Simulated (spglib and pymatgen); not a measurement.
Total pair distribution g(r) of the ideal crystal, all pairs weighted alike, broadened by a Gaussian of σ = 0.08 Å:

```
r (Å) | g(r)
      1.6 |  0.00
      1.7 |  0.03
      1.8 | ###### 0.58
      1.9 | ############################ 2.87
      2.0 | ############################# 2.98
      2.1 | ###### 0.65
      2.2 |  0.03
      2.3 |  0.00
      2.4 | # 0.08
      2.5 | ####### 0.75
      2.6 | ###################### 2.19
      2.7 | ###################### 2.22
      2.8 | ############# 1.36
      2.9 | ############################ 2.89
      3.0 | ###################### 2.29
      3.1 | #### 0.38
      3.2 |  0.02
      3.3 | # 0.08
      3.4 | ######### 0.89
      3.5 | ##################### 2.13
      3.6 | ############ 1.17
      3.7 | ## 0.16
      3.8 | ## 0.24
      3.9 | ########## 1.06
      4.0 | ############# 1.36
      4.1 | ###### 0.59
      4.2 | ## 0.15
      4.3 |  0.03
      4.4 | # 0.15
      4.5 | ########### 1.13
      4.6 | ################## 1.87
      4.7 | ####### 0.72
      4.8 | ###### 0.62
      4.9 | ###################### 2.22
      5.0 | ############################## 3.06
      5.1 | ##################### 2.15
      5.2 | ####### 0.67
      5.3 | ##### 0.51
      5.4 | ############# 1.33
      5.5 | ######## 0.84
      5.6 | # 0.12
      5.7 | # 0.07
      5.8 | ##### 0.49
      5.9 | ####### 0.76
      6.0 | #### 0.37
```

Task: Pick the candidate that matches the pair distribution.
A. Cr3GeN, P-42₁m (No. 113), a = b = 5.3310 Å, c = 4.0102 Å, α = β = γ = 90.00°
B. Cr2GaN, P6₃/mmc (No. 194), a = b = 2.9401 Å, c = 12.2143 Å, α = β = 90.00°, γ = 120.00°
C. Cr3RhN, Pm-3m (No. 221), a = b = c = 3.8194 Å, α = β = γ = 90.00°
D. Ce2CrN3, Immm (No. 71), a = 3.4618 Å, b = 3.8148 Å, c = 12.4965 Å, α = β = γ = 90.00°

Result: B, Cr2GaN, P6₃/mmc (No. 194), a = b = 2.9401 Å, c = 12.2143 Å, α = β = 90.00°, γ = 120.00°

Other candidates: Cr3GeN, DFT-relaxed, Materials Project mp-637918; Ce2CrN3, DFT-relaxed, Materials Project mp-9277; Cr3RhN, DFT-relaxed, Materials Project mp-21244.

Structure: Materials Project mp-10371, relaxed with DFT. (spglib and pymatgen; tolerance 0.01 Å.)
